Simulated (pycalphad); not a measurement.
Computed with pycalphad from the COST 507 light-alloy database (1999), at 1 atm. The database dates from 1999; later assessments differ in places, in temperatures and in the compounds included. Phase fractions are per mole of atoms. Diffusion is slow at the low end, where real alloys seldom reach equilibrium.

Question: Give the equilibrium state of Mg-1.972Li-1.605Al (wt.%) at 890 K.

Answer: hcp, fraction 0.706, with 1.8 Li, 0.92 Al wt.%; liquid, fraction 0.294, with 2.5 Li, 3.3 Al wt.%.

Question: Give the equilibrium state of Mg-1.972Li-1.605Al (wt.%) at 410 K.

Answer: 
```
T = 410.00 K, P = 101325 Pa, N = 1 mol of atoms
G = -15243 J/mol, H = 1957 J/mol, S = 41.95 J/(mol K)  (SER reference)
chemical potentials (J/mol): Mg -14063, Li -28531, Al -30489
phase             fraction      x(Mg)      x(Li)      x(Al)
HCP_A3              0.9724     0.9459     0.0536   0.000552
ALLI                0.0276     0.0195     0.4997     0.4808
```

Database names, with the compositions (at.%) that they take in these runs: ALLI: Li 50 Al 48 Mg 2. HCP_A3 is hcp.
